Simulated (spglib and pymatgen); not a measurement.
Space group Cmmm (No. 65); a = 3.906 Å, b = 27.631 Å, c = 3.929 Å, α = β = γ = 90.00°

| atom | site | symmetry | x | y | z |
|---|---|---|---|---|---|
| Ba | 4j | m2m | 0.5000 | 0.1357 | 0.5000 |
| Sm | 2c | mmm | 0.0000 | 0.5000 | 0.5000 |
| Cu | 4i | m2m | 0.0000 | 0.0621 | 0.0000 |
| Cu | 4i | m2m | 0.0000 | 0.2125 | 0.0000 |
| O | 4i | m2m | 0.0000 | 0.1457 | 0.0000 |
| O | 4i | m2m | 0.0000 | 0.4462 | 0.0000 |
| O | 4i | m2m | 0.0000 | 0.2809 | 0.0000 |
| O | 4j | m2m | 0.5000 | 0.4460 | 0.5000 |

### Question
Generate every atomic position in the conventional cell.

### Answer
30 atoms, in fractional coordinates:

| atom | x | y | z |
|---|---|---|---|
| Ba | 0.0000 | 0.3643 | 0.5000 |
| Ba | 0.0000 | 0.6357 | 0.5000 |
| Ba | 0.5000 | 0.1357 | 0.5000 |
| Ba | 0.5000 | 0.8643 | 0.5000 |
| Sm | 0.0000 | 0.5000 | 0.5000 |
| Sm | 0.5000 | 0.0000 | 0.5000 |
| Cu | 0.0000 | 0.0621 | 0.0000 |
| Cu | 0.0000 | 0.9379 | 0.0000 |
| Cu | 0.5000 | 0.4379 | 0.0000 |
| Cu | 0.5000 | 0.5621 | 0.0000 |
| Cu | 0.0000 | 0.2125 | 0.0000 |
| Cu | 0.0000 | 0.7875 | 0.0000 |
| Cu | 0.5000 | 0.2875 | 0.0000 |
| Cu | 0.5000 | 0.7125 | 0.0000 |
| O | 0.0000 | 0.1457 | 0.0000 |
| O | 0.0000 | 0.8543 | 0.0000 |
| O | 0.5000 | 0.3543 | 0.0000 |
| O | 0.5000 | 0.6457 | 0.0000 |
| O | 0.0000 | 0.4462 | 0.0000 |
| O | 0.0000 | 0.5538 | 0.0000 |
| O | 0.5000 | 0.0538 | 0.0000 |
| O | 0.5000 | 0.9462 | 0.0000 |
| O | 0.0000 | 0.2809 | 0.0000 |
| O | 0.0000 | 0.7191 | 0.0000 |
| O | 0.5000 | 0.2191 | 0.0000 |
| O | 0.5000 | 0.7809 | 0.0000 |
| O | 0.0000 | 0.0540 | 0.5000 |
| O | 0.0000 | 0.9460 | 0.5000 |
| O | 0.5000 | 0.4460 | 0.5000 |
| O | 0.5000 | 0.5540 | 0.5000 |

The structure is the DFT-relaxed one (GGA, GGA+U or r2SCAN) of Materials Project entry mp-1214577. (spglib and pymatgen; tolerance 0.01 Å.)
